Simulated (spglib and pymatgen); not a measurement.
Space group P4/nmm, origin choice 1 (No. 129); a = 3.917 Å, b = 3.917 Å, c = 8.398 Å, α = 90.00°, β = 90.00°, γ = 90.00°

```json
[
 {"atom": "Eu", "site": "2c", "symmetry": "4mm", "x": "0.5000", "y": "0.0000", "z": "0.1456"},
 {"atom": "Br", "site": "2c", "symmetry": "4mm", "x": "0.0000", "y": "0.5000", "z": "0.3359"},
 {"atom": "O", "site": "2a", "symmetry": "-4m2", "x": "0.0000", "y": "0.0000", "z": "0.0000"}
]
```

Problem. Expand the sites to the full conventional cell.

Solution. 6 atoms, in fractional coordinates:

| atom | x | y | z |
|---|---|---|---|
| Eu | 0.0000 | 0.5000 | 0.8544 |
| Eu | 0.5000 | 0.0000 | 0.1456 |
| Br | 0.0000 | 0.5000 | 0.3359 |
| Br | 0.5000 | 0.0000 | 0.6641 |
| O | 0.0000 | 0.0000 | 0.0000 |
| O | 0.5000 | 0.5000 | 0.0000 |

The structure is the DFT-relaxed one (GGA, GGA+U or r2SCAN) of Materials Project entry mp-504727. Worked out with spglib and pymatgen to 0.01 Å.
